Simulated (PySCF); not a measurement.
PySCF input file for CF3I, SMILES FC(F)(F)I, PBE-D3(BJ)/def2-SVP. The structure is a stationary point at PBE-D3(BJ)/def2-SVP. The def2 effective core potentials stand for the cores of I; spin–orbit coupling is left out.

```python
import numpy as np
from pyscf import gto, scf, dft, df
from pyscf.hessian import thermo

mol = gto.M(
    atom='''
    F     1.08700027   -0.62757990   -1.66499003
    C     0.00000000    0.00000000   -1.21178242
    F    -0.00000000    1.25515980   -1.66499003
    F    -1.08700027   -0.62757990   -1.66499004
    I    -0.00000000   -0.00000000    0.98538539
    ''',
    basis='def2-SVP',
    ecp={'I': 'def2-svp'},
    charge=0,
    spin=0,
    max_memory=1600,
    verbose=3,
)
mf = dft.RKS(mol, xc='pbe').density_fit(auxbasis='def2-universal-jkfit')
mf.disp = 'd3bj'
mf.grids.level = 3
mf.conv_tol = 1e-11
mf.max_cycle = 100
mf.kernel()

# [left out here: the lines that compute and print the analytic Hessian (its translational invariance restored by hand, since the grid's response is missing), thermochemistry and intensities]
```

Output:

```
converged SCF energy = -634.740288944812

WARN: DFTD3 does not support analytical Hessian, using finite difference


WARN: Mole.unit (angstrom) is changed to Bohr

Mode                                 0                   1                   2
Irrep
Freq [cm^-1]                      256.0433            256.0638            264.0563
Reduced mass [au]                  19.1110             19.1110             25.3517
Force const [Dyne/A]                0.7382              0.7383              1.0415
Char temp [K]                     368.3893            368.4188            379.9183
Normal mode                   x     y     z       x     y     z       x     y     z
       0   F                -0.02 -0.02  0.15    0.02  0.04  0.09    0.01 -0.00  0.10
       1   C                -0.07 -0.00 -0.00   -0.00  0.07 -0.00   -0.00  0.00  0.08
       2   F                -0.05 -0.00  0.00   -0.00  0.01 -0.17   -0.00  0.01  0.10
       3   F                -0.02  0.02 -0.15   -0.02  0.04  0.08   -0.01 -0.00  0.10
       4   I                 0.02  0.00  0.00    0.00 -0.02  0.00    0.00 -0.00 -0.05
Mode                                 3                   4                   5
Irrep
Freq [cm^-1]                      525.0464            525.0576            726.4722
Reduced mass [au]                  18.1685             18.1685             16.7191
Force const [Dyne/A]                2.9510              2.9511              5.1988
Char temp [K]                     755.4248            755.4410           1045.2318
Normal mode                   x     y     z       x     y     z       x     y     z
       0   F                -0.05  0.11  0.01   -0.11 -0.07  0.01    0.10 -0.06  0.02
       1   C                -0.08  0.00  0.00    0.00  0.08 -0.00   -0.00 -0.00 -0.14
       2   F                 0.14  0.00 -0.00   -0.00  0.12 -0.01    0.00  0.11  0.02
       3   F                -0.05 -0.11 -0.01    0.11 -0.07  0.01   -0.10 -0.06  0.02
       4   I                 0.00 -0.00 -0.00   -0.00 -0.00  0.00    0.00 -0.00  0.00
Mode                                 6                   7                   8
Irrep
Freq [cm^-1]                     1035.9700           1203.4519           1203.4686
Reduced mass [au]                  13.9606             13.2741             13.2741
Force const [Dyne/A]                8.8277             11.3270             11.3273
Char temp [K]                    1490.5302           1731.4994           1731.5234
Normal mode                   x     y     z       x     y     z       x     y     z
       0   F                -0.06  0.03  0.05   -0.03  0.03  0.02    0.07 -0.03 -0.03
       1   C                -0.00  0.00 -0.23   -0.01 -0.25 -0.00   -0.25  0.01  0.00
       2   F                 0.00 -0.07  0.05    0.00  0.09 -0.03    0.02 -0.00  0.00
       3   F                 0.06  0.03  0.05    0.03  0.03  0.02    0.07  0.03  0.03
       4   I                -0.00 -0.00  0.00    0.00  0.00  0.00    0.00 -0.00 -0.00
temperature 298.1500 [K]
pressure 101325.00 [Pa]
Rotational constants [GHz] 5.62835 1.47549 1.47549
Symmetry number 3
Zero-point energy (ZPE) 0.01366 [Eh]   35861.832 [J/mol]
                           tot       elec      trans        rot        vib
Entropy [J/mol/K]       308.990      0.000    174.567    106.611     27.812
Cv [J/mol/K]             63.257      0.000     12.472     12.472     38.313
Cp [J/mol/K]             71.571      0.000     20.786     12.472     38.313
Internal energy [J/mol]                      3718.434   3718.434  41121.030
Internal energy [Eh]   -634.72179  -634.74029
Enthalpy [J/mol]                             6197.391   3718.434  41121.030
Enthalpy [Eh]          -634.72085
Gibbs free energy [J/mol]                  -45849.804 -28067.521  32828.916
Gibbs free energy [Eh] -634.75594
mode   freq/cm-1   IR/(km/mol)
   1      256.04         0.001
   2      256.06         0.001
   3      264.06         1.023
   4      525.05         0.875
   5      525.06         0.875
   6      726.47        68.733
   7     1035.97       593.797
   8     1203.45       256.416
   9     1203.47       256.423
max |gradient| / (hartree/bohr): 0.00012234717296291696
APT charges: [-0.5827  1.9085 -0.5827 -0.5827 -0.1605]
```

The run converged.
